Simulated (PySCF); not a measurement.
Gas-phase reaction: 3 HBO2 + 2 BH3 = 2 B(OH)3 + 3 BH

Energies from PySCF (xtb for GFN2), thermal terms from the rigid-rotor harmonic-oscillator model, ideal gas at 1 bar. † marks an energy on the PBE0/def2-TZVP geometry and frequencies; other levels use their own. MP2 and CCSD(T) freeze the core. All species are closed-shell singlets. MP2 isn't extrapolated to the basis-set limit. CCSD(T) isn't extrapolated to the basis-set limit.

| level | ΔH°(298 K), kJ |
|---|---|
| CCSD(T)/def2-TZVPP† | (withheld) |
| GFN2-xTB | (withheld) |
| HF/def2-TZVP† | 709 |
| M06-2X/def2-TZVP† | 798 |
| MP2/def2-SVP† | (withheld) |
| PBE0/def2-TZVP | (withheld) |
| r2SCAN/def2-TZVP† | 876 |
| LDA/def2-TZVP† | 879 |
| ωB97M-V/def2-TZVP† | 796 |
| ωB97X-V/def2-TZVP† | 807 |

Task: What belongs in the gaps?

Result: 
- CCSD(T)/def2-TZVPP†, ΔH°(298 K), kJ: 732
- GFN2-xTB, ΔH°(298 K), kJ: 1304
- MP2/def2-SVP†, ΔH°(298 K), kJ: 893
- PBE0/def2-TZVP, ΔH°(298 K), kJ: 836
